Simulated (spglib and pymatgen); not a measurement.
Ti$_{2}$Sb$_{2}$Pb$_{4}$O$_{13}$ in Imm2

Space group Imm2 (No. 44); a = 7.4528 Å, b = 7.4964 Å, c = 10.5600 Å, α = β = γ = 90.00°

| atom | site | symmetry | x | y | z |
|---|---|---|---|---|---|
| Ti | 4c | .m. | 0.2488 | 0.5000 | 0.1260 |
| Sb | 4d | m.. | 0.0000 | 0.2503 | 0.3750 |
| Pb | 4c | .m. | 0.2546 | 0.0000 | 0.1272 |
| Pb | 4d | m.. | 0.5000 | 0.2467 | 0.3733 |
| O | 8e | 1 | 0.1930 | 0.3070 | 0.2492 |
| O | 2b | mm2 | 0.0000 | 0.5000 | 0.4467 |
| O | 2b | mm2 | 0.0000 | 0.5000 | 0.0618 |
| O | 2a | mm2 | 0.0000 | 0.0000 | 0.0004 |
| O | 8e | 1 | 0.3044 | 0.3038 | 0.0000 |
| O | 2a | mm2 | 0.0000 | 0.0000 | 0.6912 |
| O | 2a | mm2 | 0.0000 | 0.0000 | 0.3004 |

Task: What layers does a cut along (110) meet, and what is the surface unit cell?

Result: Surface mesh 7.471 Å × 7.471 Å, angle 90.1°, area 55.81 Å². The stacking repeats (up to a lateral shift) every 5.285 Å. Layers (atoms within 0.1 Å grouped), per mesh:

| layer | height (Å) | atoms | formal charge | gap to next (Å) |
|---|---|---|---|---|
| 1 | 0.01 | Pb2 Ti Sb | +13 | 0.73 |
| 2 | 0.74 | O | -2 | 0.60 |
| 3 | 1.35 | O5 | -10 | 0.60 |
| 4 | 1.95 | O | -2 | 0.73 |
| 5 | 2.68 | Sb Ti Pb2 | +13 | 0.74 |
| 6 | 3.42 | O | -2 | 0.57 |
| 7 | 3.99 | O4 | -8 | 0.57 |
| 8 | 4.56 | O | -2 | 0.74 |

With formal charges Ti +4, Sb +5, Pb +2, O -2: every repeat unit of whole layers carries a dipole, Tasker type III (polar); the ideal cut needs charge compensation.

The structure is the DFT-relaxed one (GGA, GGA+U or r2SCAN) of Materials Project entry mp-1217219. (spglib and pymatgen; tolerance 0.01 Å.)
